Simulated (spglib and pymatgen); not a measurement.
NdSiNi4 in Cmmm

```cif
data_Nd2Ni8Si2
_chemical_formula_sum 'Nd2 Si2 Ni8'
_space_group_name_H-M_alt 'Cmmm'
_space_group_IT_number 65
_space_group_name_Hall '-C 2 2'
_cell_length_a 5.13397
_cell_length_b 8.21038
_cell_length_c 3.92566
_cell_angle_alpha 90.000
_cell_angle_beta 90.000
_cell_angle_gamma 90.000
loop_
_atom_site_label
_atom_site_type_symbol
_atom_site_symmetry_multiplicity
_atom_site_Wyckoff_symbol
_atom_site_fract_x
_atom_site_fract_y
_atom_site_fract_z
_atom_site_occupancy
Nd1 Nd 2 a 0.00000 0.00000 0.00000 1
Si1 Si 2 c 0.00000 0.50000 0.50000 1
Ni1 Ni 4 i 0.00000 0.34212 0.00000 1
Ni2 Ni 4 f 0.25000 0.25000 0.50000 1
```

### Question
Decompose the zone-centre vibrations into irreducible representations and say which are IR or Raman active.

### Answer
Point group mmm, 6 atoms in the primitive cell, 18 modes. Γ = Ag + B1g + B3g + Au + 4B1u + 5B2u + 5B3u. Acoustic: B1u + B2u + B3u. IR active: 3B1u + 4B2u + 4B3u. Raman active: Ag + B1g + B3g. Silent: Au. (Labels as in phonopy's character tables, standard setting.)

### Question
State what symmetry allows for the dielectric, piezoelectric and elastic tensors.

### Answer
| Property | Result |
|---|---|
| Point group | mmm |
| Centre of inversion | yes |
| Chiral (Sohncke) group | no |
| Spontaneous polarisation | forbidden |
| Dielectric tensor | 3 independent; non-zero ε11, ε22, ε33 |
| Piezoelectric tensor | all zero |
| Elastic tensor | 9 independent; non-zero C11, C12, C13, C22, C23, C33, C44, C55, C66 |

(Cartesian frame: a along x, b in the xy plane; Voigt indices.)

The structure is the DFT-relaxed one (GGA, GGA+U or r2SCAN) of Materials Project entry mp-1070857. (spglib and pymatgen; tolerance 0.01 Å.)
